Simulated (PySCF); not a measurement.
Gas-phase reaction: 4 (CH3)2NH + C4H8 (cis-2-butene) = 4 (CH3)3N

Computed with PySCF (xtb for GFN2) and rigid-rotor harmonic-oscillator thermochemistry at 1 bar. † marks an energy on the PBE0/def2-TZVP geometry and frequencies; other levels use their own. MP2 and CCSD(T) freeze the core. 6-31G* has spherical d functions here. All species are closed-shell singlets. B3LYP is the form with VWN-RPA correlation. MP2 isn't extrapolated to the basis-set limit. CCSD(T) isn't extrapolated to the basis-set limit.

```
level              ΔH°(298 K), kJ
-----------------  --------------
B3LYP/def2-TZVP†              [?]
CCSD(T)/def2-SVP†             -53
GFN2-xTB                      [?]
HF/6-31G*                     [?]
M06-2X/def2-TZVP†             -46
MP2/def2-SVP†                 [?]
PBE/def2-SVP                  -47
PBE0/def2-QZVP†               -21
r2SCAN/def2-TZVP†             -34
```

Problem. What belongs in the gaps?

Solution. 
- B3LYP/def2-TZVP†, ΔH°(298 K), kJ: -1
- GFN2-xTB, ΔH°(298 K), kJ: -186
- HF/6-31G*, ΔH°(298 K), kJ: -32
- MP2/def2-SVP†, ΔH°(298 K), kJ: -60
